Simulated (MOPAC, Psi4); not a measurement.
Interaction energy of CO2 ··· CH4O (SMILES O=C=O and CO). Monomers: optimised at B3LYP-D3(BJ) (def2-TZVP), held rigid. Orientation: a higher rigid-body minimum at GFN2-xTB. Only R, the distance of the centres of mass, is varied, so the lowest point isn't the relaxed dimer.

Geometry at R = 3.18 Å (first 3 atoms: monomer A):
```
9

O      1.1597    -0.0009     0.0000
C      0.0000     0.0000     0.0000
O     -1.1597     0.0009     0.0000
C      1.1569     0.0860    -3.2902
O      0.7876     1.2790    -2.6127
H      1.6744     0.2897    -4.2341
H      0.2341    -0.4476    -3.5133
H      1.7890    -0.5617    -2.6726
H      1.5854     1.7734    -2.4012
``` The table gives interaction energies.

```csv
R / Å,A,B,C
2.62,25.22,33.59,-3.23
2.81,7.04,13.37,-7.08
2.95,0.15,5.28,-7.30
3.18,-4.80,-1.20,-6.54
3.40,-5.90,-3.36,-5.90
3.55,-5.77,-3.78,-5.63
3.87,-4.69,-3.52,-5.18
4.15,-3.65,-2.92,-4.63
4.71,-2.12,-1.84,-3.03
5.37,-1.16,-1.08,-1.63
6.40,-0.51,-0.52,-0.67
7.68,-0.22,-0.24,-0.27
```

Energies in kJ/mol.

Which curve belongs to which method? The methods are Psi4 1.11 with HF/aug-cc-pVDZ, counterpoise-corrected; PM7, restricted, heats of formation (MOPAC); Psi4 with DF-SCS-MP2/aug-cc-pVDZ, frozen core, counterpoise-corrected.

A is SCS-MP2/aug-cc-pVDZ; B is HF/aug-cc-pVDZ; C is PM7.
